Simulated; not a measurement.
A set of related cells and their density of states at the Fermi level.

Cell A: a slab of Rh (fcc, Fm-3m) cut along (111), 5 atoms, hexagonal cell of 2.71 Å (6.4 Å²), symmetry P-3m1, 8.8 Å thick under 16 Å of vacuum, in-plane vectors held at the crystal's; planes from bottom to top: Rh × 5; all atoms within 0.5 Å of the crystal's sites, so no reconstruction; spin state with PBE: run without spin, k-point mesh 20×20×1.
```xyz
5
Lattice="2.7096 0.0000 0.0000 1.3548 2.3466 0.0000 0.0000 0.0000 24.8494" Properties=species:S:1:pos:R:3 pbc="T T T"
Rh     1.3548     0.7822     8.0465
Rh     2.7096     1.5644    10.2180
Rh     1.3548     2.3466    12.4247
Rh     1.3548     0.7822    14.6315
Rh     2.7096     1.5644    16.8029
```

Cell B: a slab of Rh (fcc, Fm-3m) cut along (111), 9 atoms, hexagonal cell of 2.71 Å (6.4 Å²), symmetry P-3m1, 17.6 Å thick under 16 Å of vacuum, in-plane vectors held at the crystal's; planes from bottom to top: Rh × 9; all atoms within 0.5 Å of the crystal's sites, so no reconstruction; spin state with PBE: run without spin, k-point mesh 20×20×1.
```xyz
9
Lattice="2.7096 0.0000 0.0000 1.3548 2.3466 0.0000 0.0000 0.0000 33.6989" Properties=species:S:1:pos:R:3 pbc="T T T"
Rh     1.3548     0.7822     8.0488
Rh     2.7096     1.5644    10.2197
Rh     1.3548     2.3466    12.4162
Rh     1.3548     0.7822    14.6366
Rh     2.7096     1.5644    16.8494
Rh     1.3548     2.3466    19.0623
Rh     1.3548     0.7822    21.2827
Rh     2.7096     1.5644    23.4792
Rh     1.3548     2.3466    25.6501
```

Cell C: a slab of Rh (fcc, Fm-3m) cut along (111), 18 atoms, hexagonal cell of 2.71 Å (6.4 Å²), symmetry P-3m1, 37.5 Å thick under 16 Å of vacuum, in-plane vectors held at the crystal's; planes from bottom to top: Rh × 18; all atoms within 0.5 Å of the crystal's sites, so no reconstruction; spin state with PBE: run without spin, k-point mesh 20×20×1.
```
CELL_PARAMETERS angstrom
      2.70958     0.00000     0.00000
      1.35479     2.34656     0.00000
      0.00000     0.00000    53.61015
ATOMIC_POSITIONS crystal
  Rh 0.33333 0.33333 0.15016
  Rh 0.66667 0.66667 0.19062
  Rh 0.00000 0.00000 0.23159
  Rh 0.33333 0.33333 0.27301
  Rh 0.66667 0.66667 0.31430
  Rh 0.00000 0.00000 0.35556
  Rh 0.33333 0.33333 0.39682
  Rh 0.66667 0.66667 0.43810
  Rh 0.00000 0.00000 0.47937
  Rh 0.33333 0.33333 0.52063
  Rh 0.66667 0.66667 0.56190
  Rh 0.00000 0.00000 0.60318
  Rh 0.33333 0.33333 0.64444
  Rh 0.66667 0.66667 0.68570
  Rh 0.00000 0.00000 0.72699
  Rh 0.33333 0.33333 0.76841
  Rh 0.66667 0.66667 0.80938
  Rh 0.00000 0.00000 0.84984
```

Plane-wave PAW calculations with the program, its default PAW set, cutoff 420 eV, 500 eV for r2SCAN. The structures are at rest with PBE, within the held lattices; other levels are single points on them. Neutral cells; Fermi-Dirac smearing of at most 0.10 eV in the solids, energies taken to zero width. The lattices are those relaxed with PBE, so at other levels the solids can be strained, which adds to the spread. The structures are the rest points that the relaxations reached, not proven lowest. Values are for these cell sizes. The runs are scalar-relativistic, without spin-orbit coupling. A dispersion term ran beside these levels; it doesn't touch the electrons. Both spins, broadened by a Gaussian of 0.2 eV on the run's mesh.

**Question.** Give the density of states at the Fermi level (states/eV per atom) at the level r2SCAN, cell by cell.

**Answer.** 
```csv
cell,r2SCAN
A,1.5
B,1.5
C,1.4
```

With r2SCAN the value is lowest for C and highest for A and B.

**Question.** How do the other levels compare?

**Answer.** 
```
system  PBE
------  ---
A       1.6
B       1.5
C       1.5
```

With PBE the value is lowest for B and C and highest for A.
